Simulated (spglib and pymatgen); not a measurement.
**Cs5SiAs3 in Pnma**

```cif
data_As12Cs20Si4
_chemical_formula_sum 'Cs20 Si4 As12'
_space_group_name_H-M_alt 'Pnma'
_space_group_IT_number 62
_space_group_name_Hall '-P 2ac 2n'
_cell_length_a 14.59552
_cell_length_b 6.07867
_cell_length_c 16.04401
_cell_angle_alpha 90.000
_cell_angle_beta 90.000
_cell_angle_gamma 90.000
loop_
_atom_site_label
_atom_site_type_symbol
_atom_site_symmetry_multiplicity
_atom_site_Wyckoff_symbol
_atom_site_fract_x
_atom_site_fract_y
_atom_site_fract_z
_atom_site_occupancy
Cs1 Cs 4 c 0.14520 0.75000 0.45250 1
Cs2 Cs 4 c 0.27760 0.25000 0.20530 1
Cs3 Cs 4 c 0.06440 0.25000 0.04770 1
Cs4 Cs 4 c 0.05020 0.25000 0.34660 1
Cs5 Cs 4 c 0.12010 0.25000 0.81360 1
Si1 Si 4 c 0.23980 0.75000 0.06610 1
As1 As 4 c 0.10470 0.25000 0.58800 1
As2 As 4 c 0.13600 0.75000 0.17460 1
As3 As 4 c 0.30700 0.25000 0.42970 1
```

Task: How many optical modes are there at Γ, of which symmetry, and which show in IR and Raman spectra?

Result: Point group mmm, 36 atoms in the primitive cell, 108 modes. Γ = 18Ag + 9B1g + 18B2g + 9B3g + 9Au + 18B1u + 9B2u + 18B3u. Acoustic: B1u + B2u + B3u. IR active: 17B1u + 8B2u + 17B3u. Raman active: 18Ag + 9B1g + 18B2g + 9B3g. Silent: 9Au. (Labels as in phonopy's character tables, standard setting.)

Structure: Materials Project mp-616140, relaxed with DFT. Analysis: spglib and pymatgen, 0.01 Å.
